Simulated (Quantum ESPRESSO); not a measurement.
Output of a Quantum ESPRESSO run (abridged):

```
     file Co.pbe-n-rrkjus_psl.1.0.0.UPF: wavefunction(s)  3D renormalized
     Message from routine setup:
     using ibrav=0 with symmetry is DISCOURAGED, use correct ibrav instead
     G-vector sticks info
     --------------------
     sticks:   dense  smooth     PW     G-vecs:    dense   smooth      PW
     Sum         451     301     91                12551     6815    1237

     bravais-lattice index     =            0
     lattice parameter (alat)  =       4.6714  a.u.
     unit-cell volume          =     143.6063 (a.u.)^3
     number of atoms/cell      =            2
     number of atomic types    =            1
     number of electrons       =        18.00
     number of Kohn-Sham states=           13
     kinetic-energy cutoff     =      50.0000  Ry
     charge density cutoff     =     300.0000  Ry
     scf convergence threshold =      1.0E-10
     mixing beta               =       0.4000
     number of iterations used =            8  plain     mixing
     Exchange-correlation= PBE
                           (   1   4   3   4   0   0   0)

     crystal axes: (cart. coord. in units of alat)
               a(1) = (   1.000000   0.000000   0.000000 )
               a(2) = (  -0.500000   0.866025   0.000000 )
               a(3) = (   0.000000   0.000000   1.626675 )

     reciprocal axes: (cart. coord. in units 2 pi/alat)
               b(1) = (  1.000000  0.577350 -0.000000 )
               b(2) = (  0.000000  1.154700  0.000000 )
               b(3) = (  0.000000 -0.000000  0.614751 )

     ./Co.pbe-n-rrkjus_psl.1.0.0.UPF
     Pseudo is Ultrasoft + core correction, Zval =  9.0
     Using radial grid of 1193 points,  6 beta functions with:
     Q(r) pseudized with 0 coefficients

     atomic species   valence    mass     pseudopotential
     Co                9.00    58.93320     Co( 1.00)

     Starting magnetic structure
     atomic species   magnetization
     Co              0.333

      2 Sym. Ops., with inversion, found

   Cartesian axes

     site n.     atom                  positions (alat units)
         1        Co     tau(   1) = (   0.0079250   0.5765669   0.4054194  )
         2        Co     tau(   2) = (   0.4920750   0.2894586   1.2212554  )

     number of k points=   252  Marzari-Vanderbilt smearing, width (Ry)=  0.0100

     Number of k-points >= 100: set verbosity='high' to print them.

     Dense  grid:    12551 G-vectors     FFT dimensions: (  25,  25,  45)

     Smooth grid:     6815 G-vectors     FFT dimensions: (  24,  24,  36)

     Initial potential from superposition of free atoms

     starting charge      17.9994, renormalised to      18.0000

     Self-consistent Calculation

     iteration #  1     ecut=    50.00 Ry     beta= 0.40
     Davidson diagonalization with overlap
     ethr =  1.00E-02,  avg # of iterations =  2.3

     Threshold (ethr) on eigenvalues was too large:
     Diagonalizing with lowered threshold

     Davidson diagonalization with overlap
     ethr =  1.08E-04,  avg # of iterations =  5.1

     total energy              =    -152.25044072 Ry
     estimated scf accuracy    <       0.02966901 Ry

     total magnetization       =     3.60 Bohr mag/cell
     absolute magnetization    =     3.60 Bohr mag/cell

     iteration #  2     ecut=    50.00 Ry     beta= 0.40
     Davidson diagonalization with overlap
     ethr =  1.65E-04,  avg # of iterations =  1.5

     total energy              =    -152.26816380 Ry
     estimated scf accuracy    <       0.00865760 Ry

     total magnetization       =     3.49 Bohr mag/cell
     absolute magnetization    =     3.53 Bohr mag/cell

     iteration #  3     ecut=    50.00 Ry     beta= 0.40
     Davidson diagonalization with overlap
     ethr =  4.81E-05,  avg # of iterations =  1.6

     total energy              =    -152.27924037 Ry
     estimated scf accuracy    <       0.00298928 Ry

     total magnetization       =     3.45 Bohr mag/cell
     absolute magnetization    =     3.54 Bohr mag/cell

   [... 7 blocks of this kind left out ...]

     iteration # 11     ecut=    50.00 Ry     beta= 0.40
     Davidson diagonalization with overlap
     ethr =  6.63E-11,  avg # of iterations =  3.0

     total energy              =    -152.28158815 Ry
     estimated scf accuracy    <          7.0E-10 Ry

     total magnetization       =     3.35 Bohr mag/cell
     absolute magnetization    =     3.67 Bohr mag/cell

     iteration # 12     ecut=    50.00 Ry     beta= 0.40
     Davidson diagonalization with overlap
     ethr =  3.86E-12,  avg # of iterations =  3.5

     Magnetic moment per site  (integrated on atomic sphere of radius R)
     atom   1 (R=0.407)  charge=  7.5426  magn=  1.7484
     atom   2 (R=0.407)  charge=  7.5426  magn=  1.7484

     End of self-consistent calculation

     Number of k-points >= 100: set verbosity='high' to print the bands.

     the Fermi energy is    14.3133 ev

!    total energy              =    -152.28158815 Ry
     estimated scf accuracy    <          3.5E-11 Ry
     smearing contrib. (-TS)   =      -0.00011185 Ry
     internal energy E=F+TS    =    -152.28147630 Ry

     The total energy is F=E-TS. E is the sum of the following terms:
     one-electron contribution =      -0.41151765 Ry
     hartree contribution      =      26.08383592 Ry
     xc contribution           =     -65.38687323 Ry
     ewald contribution        =    -112.56692134 Ry

     total magnetization       =     3.35 Bohr mag/cell
     absolute magnetization    =     3.67 Bohr mag/cell

     convergence has been achieved in  12 iterations

     Forces acting on atoms (cartesian axes, Ry/au):

     atom    1 type  1   force =    -0.00363388    0.00052953    0.00151100
     atom    2 type  1   force =     0.00363388   -0.00052953   -0.00151100

     Total force =     0.005616     Total SCF correction =     0.000003

          total   stress  (Ry/bohr**3)                   (kbar)     P=       48.29
   0.00037941  -0.00005742  -0.00000299           55.81       -8.45       -0.44
  -0.00005742   0.00037308   0.00000036           -8.45       54.88        0.05
  -0.00000299   0.00000036   0.00023225           -0.44        0.05       34.17

   JOB DONE.
```

Question: Write an input that gives this output.

Answer: Other spellings and defaults could give the same log, and not every line can be read from it. The input that was run (DFT, PBE, plane waves, PSlibrary ultrasoft (PBE) pseudopotentials):

```fortran
&control
   calculation = 'scf'
   outdir = './out'
   pseudo_dir = './'
   tprnfor = .true.
   tstress = .true.
/
&system
   ibrav = 0
   celldm(1) = 4.6714029801
   nat = 2
   ntyp = 1
   ecutwfc = 50
   ecutrho = 300
   occupations = 'smearing'
   smearing = 'cold'
   degauss = 0.0099958
   nspin = 2
   starting_magnetization(1) = 0.333
/
&electrons
   conv_thr = 1.0d-10
   mixing_beta = 0.4
/
ATOMIC_SPECIES
Co    58.9332  Co.pbe-n-rrkjus_psl.1.0.0.UPF
CELL_PARAMETERS alat
   1.0000000000     0.0000000000     0.0000000000
  -0.5000000000     0.8660254854     0.0000000000
   0.0000000000     0.0000000000     1.6266747573
ATOMIC_POSITIONS crystal
Co    0.3408060000    0.6657620000    0.2492320000
Co    0.6591940000    0.3342380000    0.7507680000
K_POINTS automatic
10 10 5  0 0 0
```

The starting cell comes from a database of computed structures (which also holds hypothetical and non-ambient phases and stackings), without a prior relaxation at this level. Its atoms were displaced at random from the sites of space group no. 194. The magnetic order is the one reached from the typed start; others were not searched systematically. With a pressure of about 5 GPa the cell is away from its equilibrium volume at this level.
